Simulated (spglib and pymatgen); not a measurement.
```xyz
16
Lattice="4.7467 0.0000 0.0000 0.0651 9.3151 0.0000 1.0778 1.0212 11.5566" Properties=species:S:1:pos:R:3 pbc="T T T"
Cs     4.6833     6.3696     1.1097
Cs     1.2063     3.9667    10.4469
Cs     4.6769     3.2649     4.4790
Cs     1.2127     7.0715     7.0776
S      2.3862     3.3886     1.7129
S      3.5034     6.9477     9.8437
S      2.4016     6.0360     3.8086
S      3.4879     4.3003     7.7480
S      2.4262     1.4109     1.1939
S      3.4634     8.9254    10.3627
S      1.1880     0.3414     2.4274
S      4.7015     9.9950     9.1293
S      2.1582     9.3620     4.2857
S      3.7314     0.9743     7.2710
S      3.4396     7.7360     4.2034
S      2.4500     2.6004     7.3532
```

Question: Find the space group, the conventional cell and the occupied Wyckoff positions.

Answer: Triclinic, point group -1, Pearson symbol aP16; the primitive cell holds 16 atoms. Sites, in one of the equivalent choices of origin:

Space group P-1 (No. 2); a = 4.7467 Å, b = 9.3153 Å, c = 11.6516 Å, α = 84.93°, β = 84.69°, γ = 89.60°

```json
[
 {"atom": "Cs", "site": "2i", "symmetry": "1", "x": "0.0444", "y": "0.3267", "z": "0.9040"},
 {"atom": "Cs", "site": "2i", "symmetry": "1", "x": "0.1069", "y": "0.6920", "z": "0.6124"},
 {"atom": "S", "site": "2i", "symmetry": "1", "x": "0.4643", "y": "0.3475", "z": "0.1482"},
 {"atom": "S", "site": "2i", "symmetry": "1", "x": "0.4227", "y": "0.6118", "z": "0.3296"},
 {"atom": "S", "site": "2i", "symmetry": "1", "x": "0.4858", "y": "0.1401", "z": "0.1033"},
 {"atom": "S", "site": "2i", "symmetry": "1", "x": "0.2024", "y": "0.0136", "z": "0.2100"},
 {"atom": "S", "site": "2i", "symmetry": "1", "x": "0.6428", "y": "0.0356", "z": "0.6292"},
 {"atom": "S", "site": "2i", "symmetry": "1", "x": "0.3688", "y": "0.2094", "z": "0.6363"}
]
```

Coordinates from mp-1188913 of the Materials Project (computed, not measured). Analysis: spglib and pymatgen, 0.01 Å.
